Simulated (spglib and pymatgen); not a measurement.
Space group P-4m2 (No. 115); a = 4.506 Å, b = 4.506 Å, c = 6.349 Å, α = 90.00°, β = 90.00°, γ = 90.00°

```tsv
atom	site	symmetry	x	y	z
Al	1a	-4m2	0.0000	0.0000	0.0000
In	1c	-4m2	0.5000	0.5000	0.5000
Sb	2g	2mm.	0.0000	0.5000	0.2334
```

**Question.** Decompose the zone-centre vibrations into irreducible representations and say which are IR or Raman active.

**Answer.** Point group -42m, 4 atoms in the primitive cell, 12 modes. Γ = A1 + 3B2 + 4E. Acoustic: B2 + E. IR active: 2B2 + 3E. Raman active: A1 + 2B2 + 3E. Silent: none. (Labels as in phonopy's character tables, standard setting.)

**Question.** State what symmetry allows for the dielectric, piezoelectric and elastic tensors.

**Answer.** 
* **Point group**: -42m
* **Centre of inversion**: no
* **Chiral (Sohncke) group**: no
* **Spontaneous polarisation**: forbidden
* **Dielectric tensor**: 2 independent; non-zero ε11, ε22, ε33
* **Piezoelectric tensor**: 2 independent; non-zero d15, d24, d31, d32
* **Elastic tensor**: 6 independent; non-zero C11, C12, C13, C22, C23, C33, C44, C55, C66

(Cartesian frame: a along x, b in the xy plane; Voigt indices.)

Structure: Materials Project mp-1228890, relaxed with DFT. Worked out with spglib and pymatgen to 0.01 Å.
